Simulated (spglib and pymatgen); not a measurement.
Simulated powder pattern, Fe Kα, λ = 1.93735 Å (kinematic, ideal powder, no thermal factors, no anomalous dispersion; the 14 strongest lines at most, above 1 %, up to 2θ = 90°):

```json
[
 {"2θ (°)": "32.39", "I/Imax (%)": "11"},
 {"2θ (°)": "35.11", "I/Imax (%)": "8.7"},
 {"2θ (°)": "38.81", "I/Imax (%)": "68"},
 {"2θ (°)": "39.97", "I/Imax (%)": "100"},
 {"2θ (°)": "40.00", "I/Imax (%)": "71"},
 {"2θ (°)": "51.45", "I/Imax (%)": "16"},
 {"2θ (°)": "57.82", "I/Imax (%)": "24"},
 {"2θ (°)": "62.10", "I/Imax (%)": "18"},
 {"2θ (°)": "62.14", "I/Imax (%)": "11"},
 {"2θ (°)": "67.81", "I/Imax (%)": "10"},
 {"2θ (°)": "72.62", "I/Imax (%)": "13"},
 {"2θ (°)": "76.50", "I/Imax (%)": "9.3"},
 {"2θ (°)": "81.06", "I/Imax (%)": "9.6"},
 {"2θ (°)": "81.74", "I/Imax (%)": "20"}
]
```

Question: To which candidate does the pattern belong?
A. La5In3Br, P6₃/mcm (No. 193), a = b = 9.8121 Å, c = 6.9458 Å, α = β = 90.00°, γ = 120.00°
B. LaInO3, Pnma (No. 62), a = 5.9538 Å, b = 8.2542 Å, c = 5.7362 Å, α = β = γ = 90.00°
C. La5Bi3Br, P6₃/mcm (No. 193), a = b = 9.8321 Å, c = 6.8591 Å, α = β = 90.00°, γ = 120.00°
D. LaIn2Ni9, P4/mbm (No. 127), a = b = 8.3063 Å, c = 4.8611 Å, α = β = γ = 90.00°

Answer: A, La5In3Br, P6₃/mcm (No. 193), a = b = 9.8121 Å, c = 6.9458 Å, α = β = 90.00°, γ = 120.00°

Other candidates: LaInO3, DFT-relaxed, Materials Project mp-11623; LaIn2Ni9, DFT-relaxed, Materials Project mp-1191038; La5Bi3Br, DFT-relaxed, Materials Project mp-30212.

Structure: Materials Project mp-631961, relaxed with DFT. Analysis: spglib and pymatgen, 0.01 Å.
